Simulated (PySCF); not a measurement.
Gas-phase reaction: SiHCl2 + Br2 → SiBr2 + 2 Cl + H

Computed with PySCF and rigid-rotor harmonic-oscillator thermochemistry at 1 bar. † marks an energy on the PBE0/def2-TZVP geometry and frequencies; other levels use their own. CCSD(T) freezes the core. 6-31G* has spherical d functions here. Open shells (unrestricted): SiHCl2 (multiplicity 2), Cl (multiplicity 2, electronic degeneracy 6), H (multiplicity 2); the rest are closed-shell singlets. Spin-orbit splitting is ignored; it lowers the true energy and changes the entropy of Cl. B3LYP is the form with VWN-RPA correlation. Br: all electrons, no relativistic terms. SiHCl2: computed as isolated molecules; such fragments, hydroxides, amides, oligomers or adducts are transient or little studied in the gas. CCSD(T) isn't extrapolated to the basis-set limit; its ΔH°(298 K) is 449.0 kJ in def2-SVP and 503.4 kJ in def2-TZVPP. The harmonic model lacks anharmonicity and excited electronic states, which grow with temperature; levels with a mode under 35 cm⁻¹ are left out.

ΔH° and ΔS° at 298 K: B3LYP/6-31G* 491 kJ, 214 J/K; CCSD(T)/def2-TZVPP† 503 kJ, 215 J/K; M06-2X/def2-TZVP† 529 kJ, 215 J/K.

Q: With the heat capacities included, give log10 K (1 bar) at 500, 1000, 1400, 1800, 2500 K from B3LYP/6-31G*, CCSD(T)/def2-TZVPP†, M06-2X/def2-TZVP†.

A: 
```json
[
 {"T (K)": "500", "B3LYP/6-31G*": "-40.0", "CCSD(T)/def2-TZVPP†": "-41.2", "M06-2X/def2-TZVP†": "-43.9"},
 {"T (K)": "1000", "B3LYP/6-31G*": "-14.0", "CCSD(T)/def2-TZVPP†": "-14.7", "M06-2X/def2-TZVP†": "-16.0"},
 {"T (K)": "1400", "B3LYP/6-31G*": "-6.6", "CCSD(T)/def2-TZVPP†": "-7.0", "M06-2X/def2-TZVP†": "-8.0"},
 {"T (K)": "1800", "B3LYP/6-31G*": "-2.4", "CCSD(T)/def2-TZVPP†": "-2.7", "M06-2X/def2-TZVP†": "-3.5"},
 {"T (K)": "2500", "B3LYP/6-31G*": "1.7", "CCSD(T)/def2-TZVPP†": "1.5", "M06-2X/def2-TZVP†": "0.9"}
]
```
